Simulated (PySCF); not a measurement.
Gas-phase reaction: GeO + 4 GeCl4 ⇌ 5 GeCl3 + ClO

Method: PySCF energies (xtb for GFN2) plus ideal-gas RRHO corrections (1 bar). † marks an energy on the PBE0/def2-TZVP geometry and frequencies; other levels use their own. Open shells (unrestricted): GeCl3 (multiplicity 2), ClO (multiplicity 2, electronic degeneracy 4); the rest are closed-shell singlets. GFN2 has no spin-polarisation term. Spin-orbit splitting is ignored; it lowers the true energy and changes the entropy of ClO. B3LYP is the form with VWN-RPA correlation. Ge: all electrons, no relativistic terms. GeCl3: computed as isolated molecules; such fragments, hydroxides, amides, oligomers or adducts are transient or little studied in the gas. The harmonic model lacks anharmonicity and excited electronic states, which grow with temperature; levels with a mode under 35 cm⁻¹ are left out.

```json
[
 {"level": "B3LYP/def2-TZVP†", "ΔE electronic, kJ": "803", "ΔH°(298 K), kJ": "794", "ΔS°(298 K), J/K": "287", "ΔG°(1200 K), kJ": "458"},
 {"level": "GFN2-xTB", "ΔE electronic, kJ": "756", "ΔH°(298 K), kJ": "748", "ΔS°(298 K), J/K": "286", "ΔG°(1200 K), kJ": "414"},
 {"level": "PBE/def2-SVP", "ΔE electronic, kJ": "823", "ΔH°(298 K), kJ": "814", "ΔS°(298 K), J/K": "292", "ΔG°(1200 K), kJ": "472"},
 {"level": "PBE0/def2-QZVP†", "ΔE electronic, kJ": "831", "ΔH°(298 K), kJ": "822", "ΔS°(298 K), J/K": "287", "ΔG°(1200 K), kJ": "486"},
 {"level": "r2SCAN/def2-TZVP†", "ΔE electronic, kJ": "830", "ΔH°(298 K), kJ": "821", "ΔS°(298 K), J/K": "287", "ΔG°(1200 K), kJ": "484"},
 {"level": "ωB97X-V/def2-TZVP†", "ΔE electronic, kJ": "931", "ΔH°(298 K), kJ": "922", "ΔS°(298 K), J/K": "287", "ΔG°(1200 K), kJ": "586"}
]
```
ΔH° is lowest at GFN2-xTB and highest at ωB97X-V/def2-TZVP†. No reference value is set beside these.
